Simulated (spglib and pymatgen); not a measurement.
# Mg(Co2Ge3)2: one structure

```cif
data_Co8Ge12Mg2
_chemical_formula_sum 'Mg2 Co8 Ge12'
_space_group_name_H-M_alt 'I-42m'
_space_group_IT_number 121
_space_group_name_Hall 'I -4 2'
_cell_length_a 6.09947
_cell_length_b 6.09947
_cell_length_c 8.59827
_cell_angle_alpha 90.000
_cell_angle_beta 90.000
_cell_angle_gamma 90.000
loop_
_atom_site_label
_atom_site_type_symbol
_atom_site_symmetry_multiplicity
_atom_site_Wyckoff_symbol
_atom_site_fract_x
_atom_site_fract_y
_atom_site_fract_z
_atom_site_occupancy
Mg1 Mg 2 a 0.00000 0.00000 0.00000 1
Co1 Co 8 i 0.31878 0.31878 0.07875 1
Ge1 Ge 8 i 0.16586 0.16586 0.29473 1
Ge2 Ge 4 c 0.00000 0.50000 0.00000 1
```

Q: List the strongest reflections for Fe Kα radiation (λ = 1.93735 Å).

A: Simulated powder pattern, Fe Kα, λ = 1.93735 Å (kinematic, ideal powder, no thermal factors, no anomalous dispersion; the 30 strongest lines at most, above 1 %, up to 2θ = 90°):

```tsv
2θ (°)	d (Å)	I/Imax (%)	hkl
22.46	4.975	73	(101)
26.04	4.299	4.0	(002)
37.04	3.050	16	(200)
37.10	3.045	53	(112)
43.75	2.600	67	(211)
43.85	2.594	19	(103)
45.84	2.487	45	(202)
53.38	2.156	40	(220)
53.57	2.150	6.9	(004)
58.63	1.979	49	(301)
58.71	1.976	100	(213)
60.29	1.929	64	(310)
60.34	1.928	13	(222)
60.46	1.924	73	(114)
66.79	1.760	3.5	(312)
66.92	1.757	10	(204)
71.41	1.660	13	(321)
71.48	1.658	9.0	(303)
79.03	1.522	30	(224)
83.28	1.458	6.2	(411)
83.35	1.457	6.5	(323)
83.50	1.455	2.4	(215)
84.72	1.438	14	(330)
84.76	1.437	15	(402)
84.87	1.436	9.5	(314)
```

Structure: Materials Project mp-1206386, relaxed with DFT. Analysis: spglib and pymatgen, 0.01 Å.
